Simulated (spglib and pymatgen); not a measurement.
## In2BiSe4I: one structure

In2BiSe4I: orthorhombic, a = 14.1822 Å, b = 4.1915 Å, c = 17.3151 Å, α = 90.00°, β = 90.00°, γ = 90.00°.

Problem. Compute d for (233) and (010) and their interplanar angle.

Solution. d(233) = 1.334 Å, d(010) = 4.191 Å, angle between normals 17.3°; both lie in the zone [-3 0 2].

Problem. Compute d for (-1 3 1) and (-1 3 3) and their interplanar angle.

Solution. d(-1 3 1) = 1.386 Å, d(-1 3 3) = 1.352 Å, angle between normals 9.0°; both lie in the zone [310].

Problem. Give the spacings of the planes (302) and (-1 3 0) and the angle between them.

Solution. d(302) = 4.149 Å, d(-1 3 0) = 1.390 Å, angle between normals 94.9°; both lie in the zone [-6 -2 9].

The structure is the DFT-relaxed one (GGA, GGA+U or r2SCAN) of Materials Project entry mp-1201600. (spglib and pymatgen; tolerance 0.01 Å.)
